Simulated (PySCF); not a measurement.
Gas-phase reaction: SiO2 + 2 (CH3)2SiH2 + C4H10 (n-butane) ⇌ 2 (CH3)3SiOH + (CH3)2Si

Energies from PySCF, thermal terms from the rigid-rotor harmonic-oscillator model, ideal gas at 1 bar. S°(298 K) at PBE0/def2-TZVP differs from the NASA 1993 table for C4H10 (n-butane) (-9 J/mol/K); whether the harmonic model or the table's entry is off was not settled. † marks an energy on the PBE0/def2-TZVP geometry and frequencies; other levels use their own. MP2 freezes the core. 6-31G* has spherical d functions here. All species are closed-shell singlets. B3LYP is the form with VWN-RPA correlation. No R ln 2 is added for the mirror-image form of (CH3)2Si. (CH3)2Si: computed as isolated molecules; such fragments, hydroxides, amides, oligomers or adducts are transient or little studied in the gas. MP2 isn't extrapolated to the basis-set limit; its ΔH°(298 K) is -184.1 kJ in def2-SVP and -223.2 kJ in def2-TZVPP. The harmonic model lacks anharmonicity and excited electronic states, which grow with temperature; levels with a mode under 35 cm⁻¹ are left out. Internal rotation in (CH3)2SiH2, C4H10 (n-butane), (CH3)3SiOH, (CH3)2Si is treated as a harmonic vibration of one conformer, which makes the entropy rough.

ΔH° and ΔS° at 298 K: B3LYP/6-31G* -189 kJ, -86 J/K; BLYP/def2-TZVP† -171 kJ, -86 J/K; HF/6-31G* -246 kJ, -83 J/K; MP2/def2-SVP† -184 kJ, -86 J/K; PBE/def2-SVP -201 kJ, -83 J/K; r2SCAN/def2-TZVP† -232 kJ, -86 J/K.

Question: With the heat capacities included, give log10 K (1 bar) at 600, 800, 1000, 2000, 2500 K from B3LYP/6-31G*, BLYP/def2-TZVP†, HF/6-31G*, MP2/def2-SVP†, PBE/def2-SVP, r2SCAN/def2-TZVP†.

Answer: 
```tsv
T (K)	B3LYP/6-31G*	BLYP/def2-TZVP†	HF/6-31G*	MP2/def2-SVP†	PBE/def2-SVP	r2SCAN/def2-TZVP†
600	12.4	10.8	17.5	11.9	13.6	16.1
800	8.6	7.4	12.5	8.3	9.5	11.4
1000	6.3	5.4	9.5	6.1	7.1	8.6
2000	2.0	1.6	3.7	1.9	2.5	3.2
2500	1.2	0.9	2.6	1.1	1.6	2.1
```
